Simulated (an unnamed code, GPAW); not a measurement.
# 2H-HfCl2 bilayer, 2H (AA'): simulated STM images

What would a tunnelling microscope show on 2H-HfCl2 bilayer, 2H (AA')?

Calculated with GPAW 26.7.0 and the unnamed code; unnamed-code plane waves; layer without images along its normal, relaxation of atoms and in-plane cell, with D3(BJ) dispersion, in the first sound run; inputs show where later runs differ.

**1. Set-up**

The cell holds 6 atoms: 4 Cl and 2 Hf. Its edges and angles: a = 3.561 Å, b = 3.561 Å, c = 28.117 Å, α = 90.0°, β = 90.0°, γ = 120.0°. Regions: layer 1: 2H-HfCl2, 3 atoms (2 Cl and 1 Hf); layer 2: 2H-HfCl2, 3 atoms (2 Cl and 1 Hf). Vacuum lies along c.

**2. Relaxation**

The atoms are relaxed first, since the surface dipole, and with it the work function, follows the positions of the outer layers.

The input, input.yaml:

```yaml
crystal:
  lattice:
    - [3.5607, 0.0, 0.0]
    - [-1.78035, 3.0836566553, 0.0]
    - [0.0, 0.0, 28.1169069182]
  atoms:
    - { symbol: Cl, position: [0.3333333333, 0.6666666667, 0.3200921078] }
    - { symbol: Hf, position: [0.0, 0.0, 0.3824825668] }
    - { symbol: Cl, position: [0.3333333333, 0.6666666667, 0.4448730259] }
    - { symbol: Cl, position: [0.0, 0.0, 0.5551269741] }
    - { symbol: Hf, position: [0.3333333333, 0.6666666667, 0.6175174332] }
    - { symbol: Cl, position: [0.0, 0.0, 0.6799078922] }
  periodic: [true, true, false]
kpoints:
  mp_grid: { grid: [9, 9, 1] }
hamiltonian:
  xc: pbe
  dispersion: d3bj
scf:
  occupations: { method: fermi_dirac, width: 0.05 }
relax:
  f_tol: 0.01
  max_steps: 90
  cell: {}
```

Started as:

```
$ dft run input.yaml --threads 4 --pin off --max-ram 8192MiB --backend cpu --events-out ev --progress --plain --runs-dir out
```

Numbers of over 12 decimals in the logs are rounded to 6 here.

Output:

```text
Warning: crystal.periodic: the lattice vector that does not repeat stood 0.000° off the slab's normal, 28.117 Å along it as the deck builds it. The run solves the slab on a vector along the normal, 44.034 Å long, with every atom where it was (on the deck's vector they left 18.00 Å outside them, and the widest stretch free of ions among them is 3.10 Å). A fractional position that the run reports is one of the run's ce [...]
crystal.periodic: the lattice vector that does not repeat stood 0.000° off the slab's normal, 28.117 Å along it as the deck builds it. The run solves the slab on a vector along the normal, 44.034 Å long, with every atom where it was (on the deck's vector they left 18.00 Å outside them, and the widest stretch free of ions among them is 3.10 Å). A fractional position that the run reports is one of the run's cell, which [...]
Engine: dft, x86_64-unknown-linux-gnu
Pseudopotentials: kind: paw
Pseudopotential: Cl, paw, valence charge 7, recommended cutoff 420 eV (normal), Cl.paw
Pseudopotential: Hf, paw, valence charge 26, recommended cutoff 420 eV (normal), Hf.paw
Functional definition: PBE
  parameter kappa = 0.804
  parameter beta = 0.066725
  exchange = pbe_x(kappa = kappa, mu = beta*pi^2/3)
  correlation = pbe_c(beta = beta)
Crystal: 6 atoms, lattice volume = 483.490 Å³
Basis set: ecut = 420 eV, 9333 PW (Γ), exchange–correlation on 48×48×600 points (8 copies of the dense FFT grid, shifted against one another)
Bands: 48, of which v1, the nominal top of the filled ones, is band 40 counted from 1 (39 counted from 0)
Symmetry: 12 space group operations
Space group: P-3m1 (ITA 164), of the structure as read, at distance tolerance 7.8e-5 Å
k-points: 12 of 81
Non-local potential: Cl, projectors of the file, l = 0: 2, l = 1: 2, l = 2: 2
Non-local potential: Hf, projectors of the file, l = 0: 3, l = 1: 2, l = 2: 2, l = 3: 3
PAW form: soft (Blöchl's): semilocal exchange-correlation on the pseudo side does not see the compensation charge
PAW one-centre angular grid: Cl, 110 points (default); XC on 64 Gauss nodes
PAW one-centre angular grid: Hf, 590 points (default); XC on 64 Gauss nodes
Initial density: superposition of atomic densities (neutral atoms: chi_scale 0, normalization atom), corrected by the library's trained network
Initial wavefunctions: pseudopotential atomic-orbital guess
Functional: x = pbe(κ = 0.804, μ = 0.219515), c = pbe(β = 0.066725)
SCF iter   1: F=—  HF=-35770.456513 eV  |F-HF|=—  |Δ(HF+E_count)|=         —  Δρ=2.38e-3  dr2=3.74e-2  ethr=1.77e-3  ⟨swp⟩=12.2  Hψ=3222  notcnv=0
preconditioner: auto → Resta (q_TF=auto, 2.022 Å⁻¹)  ε∞=2.2  [insulator: Δε(μ)=1.034 eV  Ē_g=12.405 eV  σ=0.050 eV  W_gap=1.00  n_scr=28 (ndim 8)  ℏωp=13.5 eV  f_vac=0.703  D(μ)=0.00/eV (n_scr^D=0)  ε∞_Penn≈2.2  vacuum switching on, ρ_ref=1.1e-2 e/Å³]
SCF iter   2: F=—  HF=-35770.457338 eV  |F-HF|=—  |Δ(HF+E_count)|=   8.25e-4  Δρ=1.15e-3  dr2=7.40e-3  ethr=4.67e-5  ⟨swp⟩=3.0  Hψ=1540  notcnv=0  defer=24
SCF iter   3: F=—  HF=-35770.458976 eV  |F-HF|=—  |Δ(HF+E_count)|=   1.64e-3  Δρ=4.74e-4  dr2=2.41e-3  ethr=9.26e-6  ⟨swp⟩=3.3  Hψ=1240  notcnv=0  defer=24
SCF iter   4: F=—  HF=-35770.458943 eV  |F-HF|=—  |Δ(HF+E_count)|=   3.35e-5  Δρ=1.56e-4  dr2=1.49e-4  ethr=3.01e-6  ⟨swp⟩=3.2  Hψ=1131  notcnv=0  defer=24
SCF iter   5: F=—  HF=-35770.458982 eV  |F-HF|=—  |Δ(HF+E_count)|=   3.92e-5  Δρ=5.90e-5  dr2=2.97e-5  ethr=1.87e-7  ⟨swp⟩=3.7  Hψ=1263  notcnv=0  defer=24
SCF iter   6: F=—  HF=-35770.458928 eV  |F-HF|=—  |Δ(HF+E_count)|=   5.37e-5  Δρ=1.70e-5  dr2=3.57e-6  ethr=3.72e-8  ⟨swp⟩=3.6  Hψ=1238  notcnv=0  defer=24
SCF iter   7: F=—  HF=-35770.458928 eV  |F-HF|=—  |Δ(HF+E_count)|=   4.77e-7  Δρ=7.20e-6  dr2=1.75e-7  ethr=4.46e-9  ⟨swp⟩=2.8  Hψ=1182  notcnv=0  defer=24
SCF iter   8: F=-35770.458928 eV  HF=-35770.458928 eV  |F-HF|=1.07e-7  |Δ(HF+E_count)|=   5.61e-7  Δρ=2.54e-6  dr2=2.47e-8  ethr=1.25e-10  ⟨swp⟩=6.6  Hψ=2689  notcnv=0
SCF 1 converged in 8 iterations: F = -35770.458928 eV  dr2 = 2.47e-8
  greatest PAW one-centre occupation: 0.998 electrons in one spin orbital (limit 2), on the Hf atom at site 4 (counted from 0), in its partial waves of l = 3
relax step   1: F+E_penalty+E_count = -35770.45892829 eV  Δ(F+E_penalty+E_count) = +0.000e0 eV  max|allowed force component| = 8.052e-1 eV/Å  Δτ_max = 0.0000 Å  P = -15.302 N/m  Ω = 483.490 Å³  fix = [c, alpha, beta]  reactions: c -0.000 N/m  (8 SCF iters, dr2 threshold 1.00e-7 eV, accepted)
Crystal: 6 atoms, lattice volume = 437.520 Å³
Basis set: ecut = 420 eV, 8595 PW (Γ), exchange–correlation on 48×48×600 points (8 copies of the dense FFT grid, shifted against one another)
Initial density: handed on by an earlier stage of this run
Initial wavefunctions: those handed on with the density
iter 1 solved again at ethr=7.71e-4 eV; its pass at ethr=3.10e-3 eV (dr2=6.16e-1 eV) is discarded
SCF iter   1: F=—  HF=-35771.334301 eV  |F-HF|=—  |Δ(HF+E_count)|=         —  Δρ=5.83e-3  dr2=6.17e-1  ethr=7.71e-4  ⟨swp⟩=2.2  Hψ=3822  notcnv=0
preconditioner: auto → Resta (q_TF=auto, 2.055 Å⁻¹)  ε∞=2.2  [insulator: Δε(μ)=1.234 eV  Ē_g=12.841 eV  σ=0.050 eV  W_gap=1.00  n_scr=28 (ndim 8)  ℏωp=14.2 eV  f_vac=0.704  D(μ)=0.00/eV (n_scr^D=0)  ε∞_Penn≈2.2  vacuum switching on, ρ_ref=1.2e-2 e/Å³]
SCF iter   2: F=—  HF=-35771.202258 eV  |F-HF|=—  |Δ(HF+E_count)|=   1.32e-1  Δρ=2.25e-3  dr2=2.56e-2  ethr=7.71e-4  ⟨swp⟩=3.8  Hψ=1090  notcnv=0
SCF iter   3: F=—  HF=-35771.195431 eV  |F-HF|=—  |Δ(HF+E_count)|=   6.83e-3  Δρ=9.76e-4  dr2=3.98e-3  ethr=3.20e-5  ⟨swp⟩=3.3  Hψ=1422  notcnv=0  defer=30
SCF iter   4: F=—  HF=-35771.195111 eV  |F-HF|=—  |Δ(HF+E_count)|=   3.20e-4  Δρ=2.32e-4  dr2=2.60e-4  ethr=4.97e-6  ⟨swp⟩=2.5  Hψ=1029  notcnv=0  defer=30
SCF iter   5: F=—  HF=-35771.195120 eV  |F-HF|=—  |Δ(HF+E_count)|=   9.07e-6  Δρ=1.02e-4  dr2=3.61e-5  ethr=3.25e-7  ⟨swp⟩=3.2  Hψ=1367  notcnv=0  defer=30
SCF iter   6: F=—  HF=-35771.195129 eV  |F-HF|=—  |Δ(HF+E_count)|=   8.74e-6  Δρ=2.86e-5  dr2=5.49e-6  ethr=4.51e-8  ⟨swp⟩=3.0  Hψ=1207  notcnv=0  defer=30
SCF iter   7: F=—  HF=-35771.195129 eV  |F-HF|=—  |Δ(HF+E_count)|=   6.34e-7  Δρ=1.10e-5  dr2=1.19e-6  ethr=6.86e-9  ⟨swp⟩=3.2  Hψ=1299  notcnv=0  defer=30
SCF iter   8: F=-35771.195129 eV  HF=-35771.195129 eV  |F-HF|=2.44e-8  |Δ(HF+E_count)|=   5.76e-8  Δρ=3.98e-6  dr2=5.51e-8  ethr=7.50e-10  ⟨swp⟩=6.9  Hψ=2837  notcnv=0
SCF 2 converged in 8 iterations: F = -35771.195129 eV  dr2 = 5.51e-8
[...]
SCF iter   1: F=—  HF=-35771.260546 eV  |F-HF|=—  |Δ(HF+E_count)|=         —  Δρ=5.43e-3  dr2=8.60e-2  ethr=1.07e-4  ⟨swp⟩=3.1  Hψ=4187  notcnv=0
preconditioner: auto → Resta (q_TF=auto, 2.079 Å⁻¹)  ε∞=2.3  [insulator: Δε(μ)=0.739 eV  Ē_g=12.776 eV  σ=0.050 eV  W_gap=1.00  n_scr=28 (ndim 8)  ℏωp=14.7 eV  f_vac=0.701  D(μ)=0.00/eV (n_scr^D=0)  ε∞_Penn≈2.3  vacuum switching on, ρ_ref=1.2e-2 e/Å³]
SCF iter   2: F=—  HF=-35771.248216 eV  |F-HF|=—  |Δ(HF+E_count)|=   1.23e-2  Δρ=2.53e-3  dr2=1.55e-2  ethr=1.07e-4  ⟨swp⟩=3.6  Hψ=1117  notcnv=0
SCF iter   3: F=—  HF=-35771.247762 eV  |F-HF|=—  |Δ(HF+E_count)|=   4.54e-4  Δρ=1.22e-3  dr2=4.45e-3  ethr=1.94e-5  ⟨swp⟩=3.1  Hψ=1138  notcnv=0
SCF iter   4: F=—  HF=-35771.247999 eV  |F-HF|=—  |Δ(HF+E_count)|=   2.37e-4  Δρ=2.25e-4  dr2=6.39e-4  ethr=5.56e-6  ⟨swp⟩=3.1  Hψ=1217  notcnv=0
SCF iter   5: F=—  HF=-35771.247970 eV  |F-HF|=—  |Δ(HF+E_count)|=   2.90e-5  Δρ=1.28e-4  dr2=1.34e-4  ethr=7.98e-7  ⟨swp⟩=3.6  Hψ=1163  notcnv=0
SCF iter   6: F=—  HF=-35771.247938 eV  |F-HF|=—  |Δ(HF+E_count)|=   3.21e-5  Δρ=3.71e-5  dr2=5.31e-6  ethr=1.67e-7  ⟨swp⟩=3.2  Hψ=1146  notcnv=0
SCF iter   7: F=—  HF=-35771.247939 eV  |F-HF|=—  |Δ(HF+E_count)|=   1.66e-6  Δρ=8.65e-6  dr2=3.21e-7  ethr=7.50e-10  ⟨swp⟩=6.0  Hψ=3823  notcnv=0
SCF iter   8: F=-35771.247940 eV  HF=-35771.247939 eV  |F-HF|=9.78e-8  |Δ(HF+E_count)|=   3.77e-8  Δρ=5.25e-6  dr2=8.58e-8  ethr=4.01e-10  ⟨swp⟩=5.1  Hψ=2358  notcnv=0
SCF 3 converged in 8 iterations: F = -35771.247940 eV  dr2 = 8.58e-8
relax step   3: F+E_penalty+E_count = -35771.24793951 eV  Δ(F+E_penalty+E_count) = -5.281e-2 eV  max|allowed force component| = 3.197e-1 eV/Å  Δτ_max = 0.1930 Å  P = +2.322 N/m  Ω = 408.108 Å³  energy of the carried Pulay correction = +1.864e-3 eV  fix = [c, alpha, beta]  reactions: c +0.000 N/m  (8 SCF iters, dr2 threshold 6.00e-7 eV, accepted)
[...]
relax step   4: F+E_penalty+E_count = -35771.28944051 eV  Δ(F+E_penalty+E_count) = -4.150e-2 eV  max|allowed force component| = 2.444e-2 eV/Å  Δτ_max = 0.1485 Å  P = -0.259 N/m  Ω = 419.952 Å³  energy of the carried Pulay correction = +1.551e-3 eV  fix = [c, alpha, beta]  reactions: c -0.000 N/m  (7 SCF iters, dr2 threshold 6.00e-7 eV, accepted)
[...]
relax step   5: F+E_penalty+E_count = -35771.29155378 eV  Δ(F+E_penalty+E_count) = -2.113e-3 eV  max|allowed force component| = 1.194e-2 eV/Å  Δτ_max = 0.0344 Å  P = -0.102 N/m  Ω = 419.641 Å³  energy of the carried Pulay correction = +1.559e-3 eV  fix = [c, alpha, beta]  reactions: c -0.000 N/m  (7 SCF iters, dr2 threshold 4.15e-8 eV, accepted)
[...]
relax step   6: F+E_penalty+E_count = -35771.29221593 eV  Δ(F+E_penalty+E_count) = -6.621e-4 eV  max|allowed force component| = 8.680e-3 eV/Å  Δτ_max = 0.0407 Å  P = -0.023 N/m  Ω = 419.518 Å³  energy of the carried Pulay correction = +1.562e-3 eV  fix = [c, alpha, beta]  reactions: c -0.000 N/m  (8 SCF iters, dr2 threshold 8.92e-9 eV, accepted)
Initial wavefunctions: pseudopotential atomic-orbital guess (no wavefunctions were taken with the density)
iter 1 solved again at ethr=1.58e-7 eV; its pass at ethr=3.10e-3 eV (dr2=1.26e-4 eV) is discarded
SCF iter   1: F=—  HF=-35771.290931 eV  |F-HF|=—  |Δ(HF+E_count)|=         —  Δρ=4.43e-5  dr2=9.60e-7  ethr=1.58e-7  ⟨swp⟩=6.9  Hψ=6179  notcnv=0
preconditioner: auto → Resta (q_TF=auto, 2.070 Å⁻¹)  ε∞=2.3  [insulator: Δε(μ)=0.859 eV  Ē_g=12.844 eV  σ=0.050 eV  W_gap=1.00  n_scr=28 (ndim 8)  ℏωp=14.5 eV  f_vac=0.702  D(μ)=0.00/eV (n_scr^D=0)  ε∞_Penn≈2.3  vacuum switching on, ρ_ref=1.2e-2 e/Å³]
SCF iter   2: F=—  HF=-35771.290692 eV  |F-HF|=—  |Δ(HF+E_count)|=   2.38e-4  Δρ=3.62e-5  dr2=3.05e-6  ethr=1.20e-9  ⟨swp⟩=4.0  Hψ=1726  notcnv=0
SCF iter   3: F=—  HF=-35771.290692 eV  |F-HF|=—  |Δ(HF+E_count)|=   5.58e-7  Δρ=1.60e-5  dr2=3.11e-7  ethr=1.20e-9  ⟨swp⟩=3.1  Hψ=1143  notcnv=0
SCF iter   4: F=—  HF=-35771.290692 eV  |F-HF|=—  |Δ(HF+E_count)|=   2.00e-7  Δρ=6.12e-6  dr2=9.27e-8  ethr=3.88e-10  ⟨swp⟩=2.9  Hψ=1327  notcnv=0
SCF iter   5: F=—  HF=-35771.290692 eV  |F-HF|=—  |Δ(HF+E_count)|=   2.43e-8  Δρ=1.63e-6  dr2=2.56e-9  ethr=1.16e-10  ⟨swp⟩=3.1  Hψ=1190  notcnv=0
SCF iter   6: F=—  HF=-35771.290692 eV  |F-HF|=—  |Δ(HF+E_count)|=   4.52e-9  Δρ=3.80e-7  dr2=3.50e-10  ethr=3.20e-12  ⟨swp⟩=3.3  Hψ=1364  notcnv=0
SCF iter   7: F=—  HF=-35771.290692 eV  |F-HF|=—  |Δ(HF+E_count)|=  6.26e-10  Δρ=9.61e-8  dr2=1.17e-10  ethr=1.00e-12  ⟨swp⟩=3.4  Hψ=1074  notcnv=0
SCF iter   8: F=-35771.290692 eV  HF=-35771.290692 eV  |F-HF|=2.62e-10  |Δ(HF+E_count)|=  1.67e-10  Δρ=3.45e-8  dr2=1.53e-12  ethr=1.00e-12  ⟨swp⟩=9.3  Hψ=4229  notcnv=0
SCF 7 converged in 8 iterations: F = -35771.290692 eV  dr2 = 1.53e-12
relax step   7: F+E_penalty+E_count = -35771.29069216 eV  Δ(F+E_penalty+E_count) = +1.524e-3 eV  max|allowed force component| = 8.396e-3 eV/Å  Δτ_max = 0.0000 Å  P = -0.024 N/m  Ω = 419.518 Å³  fix = [c, alpha, beta]  reactions: c -0.000 N/m  stress off target by 2.43e-2 N/m on what of the cell is left free  SCF on the basis re-selected at this cell (its energy is not comparable with the rows above)  (8 SCF iters)
basis re-selected at this cell: Δ(F+E_penalty+E_count) = +1.524e-3 eV, ΔP = -0.001 N/m vs the last step (what re-selecting the basis moved, of the pressure what is left beyond the Pulay correction that the steps carried, after the strain that the cell walked since its last selection, with what the two solves' SCF thresholds leave and, on support functions, any second-order correction that the steps lacked; it is no m [...]
SCF converged after 8 iterations
Free energy (F): -35771.290692 eV
Harris-Foulkes:  -35771.290692 eV  (|F-HF|=2.62e-10)
Internal energy: -35771.290673 eV  (E = F + TS)
E sigma→0 (E₀):  -35771.290683 eV
Entropy (-TS):   -0.000019 eV (-0.003 meV/atom)
Fermi energy:    -3.275166 eV
--- Per-component energies (eV) ---
  E_band       = -1573.713695
  E_kinetic    = 1495.031362
  E_local      = -444171.009014  (includes V_loc(G=0)·N_el)
  E_nonlocal   = -2375.593487
  E_hartree    = 220816.686644
  E_xc         = -1029.155968
  E_vxc        = -1022.024487  (∫ρ·V_xc dr)
  E_paw        = -16489.172446  (= ΣΔE_a)
  E_vpaw       = 2866.508000  (= ΣTr[D̂ρ^β])
  E_aug_tail   = 0.000353  (compensation charges beyond the density's cutoff)
  E_ewald      = 205983.479110
  E_disp       = -1.557227  (pairwise vdW)
  E_smearing   = -0.000019  (= −TS)
  E_closure    = -0.000000  (closes the sum)
  Σ components = -35771.290692   (vs F -35771.290692, Δ=0.00e0)
--- Forces (eV/Å), atoms counted from 1 ---
  atom   1  Cl     0.00000000    -0.00000000     0.00062736
  atom   2  Hf    -0.00000000     0.00000000     0.00128968
  atom   3  Cl     0.00000000    -0.00000000    -0.00839562
  atom   4  Cl    -0.00000000     0.00000000     0.00839562
  atom   5  Hf     0.00000000    -0.00000000    -0.00128968
  atom   6  Cl    -0.00000000     0.00000000    -0.00062736
  max |Σ_I F_I| component: 4.63e-18 eV/Å
--- 2D stress c σ (N/m, compression-positive) ---
       -0.024277       0.000000      -0.000000
       -0.000000      -0.024277      -0.000000
       -0.000000      -0.000000      -0.000000
  P = ½ c Tr σ = -0.0243 N/m
--- Relaxed structure (6 steps of the walk, 6 accepted, 1 SCFs on fresh bases) ---
  F+E_penalty+E_count = -35771.29069216 eV   max|allowed force component| = 8.396e-3 eV/Å   (the final SCF, on the basis selected at the relaxed cell)
  cell:  # Å, volume = 419.5180 Å³
    - [3.316781, 0.0, 0]
    - [-1.658391, 2.872417, 0]
    - [0, 0, 44.033814]
  atoms:
    - { symbol: Cl, position: [0.333333, 0.666667, 0.205894] }
    - { symbol: Hf, position: [-2.834735790852377e-17, -5.5511151234489e-17, 0.245312] }
    - { symbol: Cl, position: [0.333333, 0.666667, 0.284629] }
    - { symbol: Cl, position: [-3.096387321905499e-17, -5.5511151234489e-17, 0.353900] }
    - { symbol: Hf, position: [0.333333, 0.666667, 0.393218] }
    - { symbol: Cl, position: [-3.2455492702139474e-17, -5.5511151234489e-17, 0.432636] }
```

It took 20 s on 4 threads of Intel Xeon 6975P-C (Granite Rapids), shared host; peak memory 1 GiB.

Step by step:

| step | energy less that of the first step (eV) | largest force component (eV/Å) | volume (Å³) |
| --- | --- | --- | --- |
| 1 | 0.0000 | 0.8052 | 483.49 |
| 2 | -0.7362 | 0.4418 | 437.52 |
| 3 | -0.7890 | 0.3197 | 408.11 |
| 4 | -0.8305 | 0.0244 | 419.95 |
| 5 | -0.8326 | 0.0119 | 419.64 |
| 6 | -0.8333 | 0.0087 | 419.52 |
| 7* | -0.8318 | 0.0084 | 419.52 |

Relaxation steps marked * repeat the geometry before them on a plane-wave basis chosen anew for their cell, so energy and pressure can jump there.

The run keeps the 12 symmetry operations that it works with, so distortions that break them were not tested.

| cell as run | before | after | change |
| --- | --- | --- | --- |
| a (Å) | 3.561 | 3.317 | -6.9 % |
| b (Å) | 3.561 | 3.317 | -6.9 % |

The atoms that moved most (Å, along periodic axes as changes of fractional coordinates times the final cell, across vacuum about the mean position):

| atom | dx | dy | dz | length |
| --- | --- | --- | --- | --- |
| Cl6 | 0.000 | 0.000 | -0.066 | 0.066 |
| Cl1 | 0.000 | 0.000 | 0.066 | 0.066 |
| Hf5 | 0.000 | 0.000 | -0.048 | 0.048 |
| Hf2 | 0.000 | 0.000 | 0.048 | 0.048 |
| Cl3 | 0.000 | 0.000 | 0.025 | 0.025 |
| Cl4 | 0.000 | 0.000 | -0.025 | 0.025 |

Final coordinates:

```xyz
6
Lattice="3.3168 0.0000 0.0000 -1.6584 2.8724 0.0000 0.0000 0.0000 44.0338" Properties=species:S:1:pos:R:3
Cl    0.0000    1.9149    9.0663
Hf    0.0000    0.0000   10.8020
Cl    0.0000    1.9149   12.5333
Cl    0.0000    0.0000   15.5836
Hf    0.0000    1.9149   17.3149
Cl    0.0000    0.0000   19.0506
```

This step gave:

- free energy: -35771.2907 eV
- gap by band count: 0.8588 eV
- symmetry operations: 12

The relaxation lowered the energy of the cell by 0.832 eV.

(Part 1 of 4 ends here.)

[Logs are printed without paths, hosts, clocks, repeated set-up lines and the standing remarks that a program may print on its own settings, such as how far it seeks lower states.]

[Hosts, paths, dates, database ids (printed as entryN), source tags and the programs' standing remarks are cut or masked in the printed files.]
